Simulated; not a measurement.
H3B2, SMILES `[BH-]B` (excited triplet) (charge -1, multiplicity 3). This triplet is an excited state, 0.78 eV above the relaxed singlet at the level frozen-core CCSD(T)/aug-cc-pVTZ // PBE0-D3(BJ)/def2-TZVPD.

Level of theory: frozen-core fic-MRCISD+Q@CASSCF(10e,11o)/aug-cc-pVTZ // PBE0-D3(BJ)/def2-TZVPD.

Input for the program:
```yaml
crystal:
  periodic: [false, false, false]
  atoms:
    - { symbol: B, position_ang: [0.998053, -0.417228, -0.004258] }
    - { symbol: B, position_ang: [-0.579501, -0.03576, -0.001326] }
    - { symbol: H, position_ang: [2.053189, 0.180226, 0.005588] }
    - { symbol: H, position_ang: [-0.984682, 1.124159, 0.014466] }
    - { symbol: H, position_ang: [-1.48706, -0.851398, -0.014472] }
basis:
  gaussian: { orbitals: aug-cc-pVTZ }
correlation:
  method: fic_mrcisd_q
  active_space:
    window: { electrons: 10, orbitals: 11 }
    shells:
      - { species: B, l: p, shell: 2 }
      - { species: B, l: s, shell: 2 }
      - { species: H, l: s, shell: 1 }
total_charge: -1
magnetization:
  spin_polarized: false
  initial_magnetization: 2
```

Output:

```
Functional definition: HF
1836 factors; integrals over basis functions are off by at most 2.4e-7 eV
mean field evaluation 1: about -1386.7104 eV, gradient 1.4e1 eV
mean field evaluation 2: about -1386.7117 eV, gradient 1.4e1 eV
mean field evaluation 4: about -1385.3088 eV, gradient 1.5e1 eV
mean field evaluation 8: about -1388.2016 eV, gradient 6.5e0 eV
mean field evaluation 16: about -1387.0878 eV, gradient 3.0e0 eV
mean field -1388.49172268 eV, -51.0261296550 hartree, gradient 1.5e-6 eV, S^2 2.000000; 1 other end points of the search recorded, 0 dependent functions left out
reference -1388.49172268 eV, -51.0261296550 hartree; 8, 6 occupied and 153, 155 virtual orbitals, 1836 factors
state -1390.45541360 eV, -51.0982939653 hartree
contracted CI cycle   1: correlation 0.00000000 eV, 0.0000000000 hartree, residual 1.89e1 eV
contracted CI cycle   2: correlation -4.14783705 eV, -0.1524302000 hartree, residual 3.94e0 eV
contracted CI cycle   3: correlation -4.34339610 eV, -0.1596168624 hartree, residual 9.64e-1 eV
contracted CI cycle   4: correlation -4.35511949 eV, -0.1600476894 hartree, residual 2.43e-1 eV
contracted CI cycle   5: correlation -4.35592458 eV, -0.1600772758 hartree, residual 7.06e-2 eV
contracted CI cycle   6: correlation -4.35598972 eV, -0.1600796695 hartree, residual 2.04e-2 eV
contracted CI cycle   7: correlation -4.35599511 eV, -0.1600798677 hartree, residual 6.08e-3 eV
contracted CI cycle   8: correlation -4.35599559 eV, -0.1600798852 hartree, residual 1.81e-3 eV
contracted CI cycle   9: correlation -4.35599563 eV, -0.1600798867 hartree, residual 5.48e-4 eV
state -1390.45541360 eV, -51.0982939653 hartree; corrected -1395.14480192 eV, -51.2706258076 hartree
Total energy: -1395.14480192 eV, -51.2706258076 hartree
Checks for a lower state left out: starts, orbital_swaps
```
